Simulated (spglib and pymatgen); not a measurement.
Simulated powder pattern, Cu Kα, λ = 1.54184 Å (kinematic, ideal powder, no thermal factors, no anomalous dispersion; the 14 strongest lines at most, above 1 %, up to 2θ = 90°):

```json
[
 {"2θ (°)": "15.30", "I/Imax (%)": "15"},
 {"2θ (°)": "21.70", "I/Imax (%)": "100"},
 {"2θ (°)": "30.88", "I/Imax (%)": "46"},
 {"2θ (°)": "34.64", "I/Imax (%)": "8.3"},
 {"2θ (°)": "38.06", "I/Imax (%)": "48"},
 {"2θ (°)": "44.24", "I/Imax (%)": "33"},
 {"2θ (°)": "49.79", "I/Imax (%)": "24"},
 {"2θ (°)": "54.92", "I/Imax (%)": "11"},
 {"2θ (°)": "59.75", "I/Imax (%)": "28"},
 {"2θ (°)": "68.78", "I/Imax (%)": "13"},
 {"2θ (°)": "73.07", "I/Imax (%)": "14"},
 {"2θ (°)": "77.28", "I/Imax (%)": "6.9"},
 {"2θ (°)": "81.41", "I/Imax (%)": "11"},
 {"2θ (°)": "85.50", "I/Imax (%)": "16"}
]
```

Question: Which structure gives this pattern?
A) Cs2RbTlCl6, Fm-3m (No. 225), a = b = c = 11.4937 Å, α = β = γ = 90.00°
B) Cs2KBiCl6, Fm-3m (No. 225), a = b = c = 11.4945 Å, α = β = γ = 90.00°
C) Cs2ScTlCl6, Fm-3m (No. 225), a = b = c = 11.2058 Å, α = β = γ = 90.00°
D) Cs2TlBiCl6, Fm-3m (No. 225), a = b = c = 11.5821 Å, α = β = γ = 90.00°

Answer: D, Cs2TlBiCl6, Fm-3m (No. 225), a = b = c = 11.5821 Å, α = β = γ = 90.00°

Other candidates: Cs2ScTlCl6, DFT-relaxed, Materials Project mp-1112000; Cs2KBiCl6, DFT-relaxed, Materials Project mp-1111877; Cs2RbTlCl6, DFT-relaxed, Materials Project mp-1112004.

Structure: Materials Project mp-1112109, relaxed with DFT. Analysis: spglib and pymatgen, 0.01 Å.
